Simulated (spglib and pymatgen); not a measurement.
HfGeTe in P4/nmm

Space group P4/nmm, origin choice 1 (No. 129); a = b = 3.7330 Å, c = 10.1450 Å, α = β = γ = 90.00°

| atom | site | symmetry | x | y | z |
|---|---|---|---|---|---|
| Hf | 2c | 4mm | 0.5000 | 0.0000 | 0.2084 |
| Ge | 2a | -4m2 | 0.0000 | 0.0000 | 0.0000 |
| Te | 2c | 4mm | 0.0000 | 0.5000 | 0.3398 |

All Te atoms are moved by 0.15 Å along [110], the rest is kept.

Q: What space group results, and how do the sites split?

A: Orthorhombic, point group mm2 (order 4, from 16), Pearson symbol oS12. Geometry alone; nothing is said of energy. Sites in one of the equivalent settings:

Space group Aem2 (No. 39); a = 10.1450 Å, b = c = 5.2793 Å, α = β = γ = 90.00°

| atom | site | symmetry | x | y | z |
|---|---|---|---|---|---|
| Hf | 4c | .m. | 0.2084 | 0.2500 | 0.2500 |
| Ge | 4a | ..2 | 0.0000 | 0.0000 | 0.0000 |
| Te | 4c | .m. | 0.6602 | 0.2500 | 0.2784 |

The structure is the DFT-relaxed one (GGA, GGA+U or r2SCAN) of Materials Project entry mp-13964. By spglib and pymatgen, symprec 0.01 Å.
